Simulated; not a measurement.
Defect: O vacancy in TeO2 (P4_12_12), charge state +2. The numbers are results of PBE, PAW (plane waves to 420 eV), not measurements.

Settings: 48 host sites, the relaxed PBE lattice, the Γ point alone, smearing 0.01 eV, spin-restricted, no image-charge correction. Static, classical nuclei. Spin-orbit coupling is left out. The charge state is imposed; whether it is stable for some Fermi level was not computed. Forms of the defect that were not tried may lie lower.

Barriers: single points on a 2×2×2 k-point mesh shifted by half a step at the bands' geometries (they differ from the bands' own by up to 0.09 eV, and are uncertain by about as much).

The step: a nearby O atom hops onto the vacant site. Atoms about the jump, Cartesian Å from the middle of the jump, before and after:

```json
[
 {"atom": "O1", "x0": "0.95", "y0": "0.95", "z0": "-0.38", "x1": "-0.95", "y1": "-0.95", "z1": "0.38"},
 {"atom": "Te2", "x0": "0.38", "y0": "-0.15", "z0": "2.51", "x1": "0.19", "y1": "-0.33", "z1": "1.73"},
 {"atom": "Te3", "x0": "0.33", "y0": "-0.19", "z0": "-1.73", "x1": "0.15", "y1": "-0.38", "z1": "-2.51"},
 {"atom": "O4", "x0": "-1.32", "y0": "0.95", "z0": "2.56", "x1": "-1.50", "y1": "1.05", "z1": "2.23"},
 {"atom": "O5", "x0": "-1.05", "y0": "1.50", "z0": "-2.23", "x1": "-0.95", "y1": "1.32", "z1": "-2.56"},
 {"atom": "O6", "x0": "1.94", "y0": "-1.47", "z0": "-1.49", "x1": "1.93", "y1": "-1.40", "z1": "-1.40"},
 {"atom": "O7", "x0": "1.40", "y0": "-1.93", "z0": "1.40", "x1": "1.47", "y1": "-1.94", "z1": "1.49"},
 {"atom": "Te8", "x0": "-2.38", "y0": "2.42", "z0": "0.00", "x1": "-2.42", "y1": "2.38", "z1": "0.00"},
 {"atom": "O9", "x0": "-0.40", "y0": "-1.56", "z0": "3.47", "x1": "-0.42", "y1": "-1.26", "z1": "3.40"},
 {"atom": "O10", "x0": "1.26", "y0": "0.42", "z0": "-3.40", "x1": "1.56", "y1": "0.40", "z1": "-3.47"}
]
```

**Question.** Predict the transition state.

**Answer.** 
```tsv
atom	x	y	z
O1	-0.06	0.05	0.00
Te2	0.39	-0.19	1.97
Te3	0.21	-0.37	-1.98
O4	-1.35	1.05	2.31
O5	-1.03	1.37	-2.32
O6	1.96	-1.43	-1.44
O7	1.45	-1.94	1.44
Te8	-2.39	2.41	0.00
O9	-0.53	-1.42	3.10
O10	1.45	0.55	-3.10
```
It lies 0.51 eV above the start and 0.51 eV above the end. The program found a first-order saddle point.
